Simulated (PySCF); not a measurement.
A run for PySCF: U-B3LYP/6-31G* on H4Si2 (SMILES [SiH2]=[SiH2]), a point of a bond scan (R = 4.965 Å).

```python
from pyscf import gto, scf, dft, mp
from pyscf.data.elements import chemcore

mol = gto.M(
    atom='''
    Si   -1.06324955   -0.03368643    0.18321606
    Si    3.82769838    0.12127115   -0.65957782
    H    -1.87855913    1.17243647   -0.07377181
    H    -1.80226870   -1.28606454   -0.08306329
    H     4.64300796   -1.08485175   -0.40258995
    H     4.56671753    1.37364926   -0.39329847
    ''',
    basis='6-31g*',
    cart=True,
    charge=0, spin=0, verbose=3, max_memory=1800)
mf = dft.UKS(mol, xc='b3lyp')
mf.conv_tol = 1e-8
mf.max_cycle = 100
mf.init_guess_breaksym = True
mf.kernel()
if not mf.converged:
    mf = mf.newton().run(mf.mo_coeff, mf.mo_occ)
for _ in range(4):
    mo, _, stable, _ = mf.stability(return_status=True)
    if stable:
        break
    mf.kernel(mf.make_rdm1(mo, mf.mo_occ))
```

What total energy does the run end on?

-581.2032 hartree. Its determinant has ⟨S²⟩ = 0.53, a mixture of spin states.
